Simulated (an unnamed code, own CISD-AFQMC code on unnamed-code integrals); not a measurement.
CClF, SMILES `F[C]Cl` (excited triplet) (charge 0, multiplicity 3). This triplet is an excited state, 1.58 eV above the relaxed singlet at the level composite: frozen-core CCSD(T) with HF/cc-pVQZ and the correlation energy extrapolated as X^-3 from cc-pVTZ and cc-pVQZ, plus CCSDT(Q) minus CCSD(T) in cc-pVDZ // PBE0-D3(BJ)/def2-TZVP (unnamed code).

Z-matrix (Å, degrees):
```
C
F 1 1.3074
Cl 1 1.6699 2 123.86
```
Charge 0, spin multiplicity 3.

Frozen-core correlation energies in cc-pVDZ at a geometry from PBE0-D3(BJ)/def2-TZVP, on an HF energy of -596.69372 Ha (<S^2> = 2.01). Wave-function levels are from the unnamed code, the walk from an own CISD-AFQMC code on the unnamed code integrals (time step 0.005/Ha, trial state from CCSD amplitudes, largest double 0.03).

```
level     correlation energy (mHa)
--------  ------------------------
MP2                         -403.1
CCSD                        -426.2
CCSD(T)                     -436.0
CCSDT(Q)                    -437.8
```

Question: What correlation energy does phaseless AFQMC give, and where does it lie among these levels?

Answer: -437.8 ± 0.4 mHa (one standard error). AFQMC minus each level: MP2 -34.7 mHa, CCSD -11.6 mHa, CCSD(T) -1.8 mHa, CCSDT(Q) +0.0 mHa.
